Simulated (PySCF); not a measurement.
Gas-phase reaction: GeHF₃ + 2 H ⇌ GeH₃F + F₂

Energies from PySCF, thermal terms from the rigid-rotor harmonic-oscillator model, ideal gas at 1 bar. † marks an energy on the PBE0/def2-TZVP geometry and frequencies. CCSD(T) freezes the core. Open shells (unrestricted): H (multiplicity 2); the rest are closed-shell singlets. B3LYP is the form with VWN-RPA correlation. Ge: all electrons, no relativistic terms. GeHF₃: computed as isolated molecules; such fragments, hydroxides, amides, oligomers or adducts are transient or little studied in the gas. CCSD(T) isn't extrapolated to the basis-set limit; its ΔH°(298 K) is 226.2 kJ in def2-SVP and 229.9 kJ in def2-TZVPP. The harmonic model lacks anharmonicity and excited electronic states, which grow with temperature; levels with a mode under 35 cm⁻¹ are left out.

```csv
level,"ΔE electronic, kJ","ΔH°(298 K), kJ","ΔS°(298 K), J/K","ΔG°(1400 K), kJ"
B3LYP/def2-TZVP†,181,207,-70,332
CCSD(T)/def2-TZVPP†,204,230,-70,355
M06-2X/def2-TZVP†,252,278,-70,403
PBE0/def2-QZVP†,209,235,-70,360
LDA/def2-TZVP†,163,189,-70,314
ωB97X-V/def2-TZVP†,201,227,-70,351
```
ΔH° is lowest at LDA/def2-TZVP† and highest at M06-2X/def2-TZVP†. No reference value is set beside these.
